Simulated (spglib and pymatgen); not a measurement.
Simulated powder pattern, Cu Kα, λ = 1.54184 Å (kinematic, ideal powder, no thermal factors, no anomalous dispersion; the 14 strongest lines at most, above 1 %, up to 2θ = 90°):

| 2θ (°) | I/Imax (%) |
|---|---|
| 21.82 | 58 |
| 24.81 | 44 |
| 27.80 | 74 |
| 33.27 | 66 |
| 35.61 | 100 |
| 41.95 | 20 |
| 44.48 | 17 |
| 45.76 | 16 |
| 51.59 | 18 |
| 52.58 | 33 |
| 53.26 | 25 |
| 57.58 | 37 |
| 59.14 | 14 |
| 71.26 | 26 |

**Question.** Which structure gives this pattern?
A. CeB4, P4/mbm (No. 127), a = b = 7.1768 Å, c = 4.0740 Å, α = β = γ = 90.00°
B. BN, P6₃/mmc (No. 194), a = b = 2.5019 Å, c = 6.8546 Å, α = β = 90.00°, γ = 120.00°
C. Ce7O12, R-3, hexagonal axes (No. 148), a = b = 10.3409 Å, c = 9.5761 Å, α = β = 90.00°, γ = 120.00°
D. BN, P6₃mc (No. 186), a = b = 2.5539 Å, c = 4.2268 Å, α = β = 90.00°, γ = 120.00°

**Answer.** A, CeB4, P4/mbm (No. 127), a = b = 7.1768 Å, c = 4.0740 Å, α = β = γ = 90.00°

Other candidates: BN, DFT-relaxed, Materials Project mp-2653; BN, DFT-relaxed, Materials Project mp-629015; Ce7O12, DFT-relaxed, Materials Project mp-2629.

Structure: Materials Project mp-1974, relaxed with DFT. Worked out with spglib and pymatgen to 0.01 Å.
